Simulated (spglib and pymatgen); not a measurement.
Zr3AlAu2: one structure

The cell below is in an arbitrary setting: basis, origin, orientation and order of atoms are not standard.

```
CELL_PARAMETERS angstrom
     -9.12474    12.20510     0.22457
     -7.79556     0.44094     4.05709
    -10.37229     7.96062     7.83070
ATOMIC_POSITIONS crystal
  Al 0.09427 0.68748 0.27463
  Al 0.09427 0.18748 0.27463
  Al 0.59427 0.18748 0.77463
  Al 0.09427 0.18748 0.77463
  Au 0.30641 0.24818 0.92607
  Au 0.30641 0.89962 0.27463
  Au 0.30641 0.55106 0.27463
  Au 0.23069 0.82390 0.92607
  Au 0.88213 0.12678 0.62319
  Au 0.88213 0.82390 0.27463
  Au 0.88213 0.47534 0.27463
  Au 0.95785 0.55106 0.62319
  Zr 0.27226 0.25949 0.27463
  Zr 0.66628 0.25949 0.88061
  Zr 0.52226 0.50949 0.27463
  Zr 0.91628 0.50949 0.88061
  Zr 0.52226 0.11547 0.66865
  Zr 0.66628 0.65351 0.88061
  Zr 0.91628 0.11547 0.27463
  Zr 0.66628 0.86547 0.27463
  Zr 0.27226 0.86547 0.66865
  Zr 0.91628 0.90351 0.88061
  Zr 0.52226 0.72145 0.66865
  Zr 0.27226 0.47145 0.66865
```

Question: Reduce this cell to its standard setting and name the space group.

Answer: Cubic, point group m-3m, Pearson symbol cF96; the primitive cell holds 24 atoms. Sites, in one of the equivalent choices of origin:

Space group Fd-3m, origin choice 1 (No. 227); a = 12.4439 Å, b = 12.4439 Å, c = 12.4439 Å, α = 90.00°, β = 90.00°, γ = 90.00°

```json
[
 {"atom": "Zr", "site": "48f", "symmetry": "2.mm", "x": "0.0000", "y": "0.0000", "z": "0.3030"},
 {"atom": "Al", "site": "16c", "symmetry": ".-3m", "x": "0.1250", "y": "0.1250", "z": "0.1250"},
 {"atom": "Au", "site": "32e", "symmetry": ".3m", "x": "0.3371", "y": "0.3371", "z": "0.3371"}
]
```

Structure: Materials Project mp-1191176, relaxed with DFT. By spglib and pymatgen, symprec 0.01 Å.
